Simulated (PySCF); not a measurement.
Gas-phase reaction: HI + H2O2 ⇌ HOI + H2O

Method: PySCF energies plus ideal-gas RRHO corrections (1 bar). † marks an energy on the PBE0/def2-TZVP geometry and frequencies; other levels use their own. MP2 and CCSD(T) freeze the core. All species are closed-shell singlets. I: scalar-relativistic def2 core potential, no spin-orbit coupling. MP2 isn't extrapolated to the basis-set limit. CCSD(T) isn't extrapolated to the basis-set limit.

```
level               ΔH°(298 K), kJ
------------------  --------------
BLYP/def2-TZVP†                  …
CCSD(T)/def2-SVP†                …
M06-2X/def2-TZVP†             -179
MP2/def2-SVP†                 -157
MP2/def2-TZVPP†               -194
PBE/def2-SVP                     …
PBE/def2-TZVP†                -170
PBE0/def2-SVP†                -139
LDA/def2-TZVP†                -169
ωB97M-V/def2-TZVP†            -175
ωB97X-V/def2-TZVP†               …
```

Task: What belongs in the gaps?

Result: 
- BLYP/def2-TZVP†, ΔH°(298 K), kJ: -173
- CCSD(T)/def2-SVP†, ΔH°(298 K), kJ: -142
- PBE/def2-SVP, ΔH°(298 K), kJ: -135
- ωB97X-V/def2-TZVP†, ΔH°(298 K), kJ: -171
